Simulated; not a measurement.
Input (r2SCANh/def2-TZVPD):

Input for the program:
```yaml
crystal:
  periodic: [false, false, false]
  atoms:
    - {symbol: C, position_ang: [-0.05708268, 0.68111104, 0.00948209]}
    - {symbol: C, position_ang: [-0.04523983, -0.83840280, -0.01842445]}
    - {symbol: O, position_ang: [0.96314195, 1.39992048, 0.08265507]}
    - {symbol: H, position_ang: [-1.01167625, 1.20910978, -0.03638771]}
    - {symbol: O, position_ang: [-1.10523306, -1.38123355, -0.09061027]}
    - {symbol: H, position_ang: [0.93367193, -1.34600616, 0.02925089]}
    - {symbol: H, position_ang: [1.82866830, 0.93115153, 0.12443260]}
basis:
  gaussian:
    orbitals: def2-TZVPD
hamiltonian:
  xc: {name: r2SCANh}
total_charge: 1
output: {forces: true}
```

Output:

```
Functional definition: r2SCANh
integrals: 0.07 GiB planned
869 factors; their error is unknown
mean field: 0.78 GiB planned
mean field evaluation 1: about -6195.5133 eV, gradient 7.9e1 eV
mean field evaluation 2: about -6139.2185 eV, gradient 1.5e2 eV
mean field evaluation 4: about -6204.7819 eV, gradient 1.9e1 eV
mean field evaluation 8: about -6205.6221 eV, gradient 1.9e-1 eV
mean field evaluation 16: about -6205.6088 eV, gradient 4.1e-4 eV
mean field -6205.60881370 eV, -228.0519175908 hartree, gradient 3.9e-5 eV, S^2 0.000000; 0 other end points of the search recorded, 0 dependent functions left out
the calculation of the forces begins
reference -6205.60882704 eV, -228.0519180808 hartree; 15, 15 occupied and 166, 166 virtual orbitals, 869 factors
Total energy: -6205.60882704 eV, -228.0519180808 hartree
Atom 0 at    -0.057083     0.681111     0.009482 Å, force     0.123715    -0.035321     0.006568 eV/Å
Atom 1 at    -0.045240    -0.838403    -0.018424 Å, force    -0.144195    -0.000280    -0.008435 eV/Å
Atom 2 at     0.963142     1.399920     0.082655 Å, force    -0.036412    -0.097804    -0.003969 eV/Å
Atom 3 at    -1.011676     1.209110    -0.036388 Å, force     0.006980     0.005906     0.000519 eV/Å
Atom 4 at    -1.105233    -1.381234    -0.090610 Å, force     0.170928     0.123187     0.012311 eV/Å
Atom 5 at     0.933672    -1.346006     0.029251 Å, force     0.016236    -0.003667     0.000880 eV/Å
Atom 6 at     1.828668     0.931152     0.124433 Å, force    -0.137252     0.007980    -0.007874 eV/Å
Dipole moment:     0.714082     0.476299     0.050711 e Å
```

It need not be the lowest isomer of its formula.
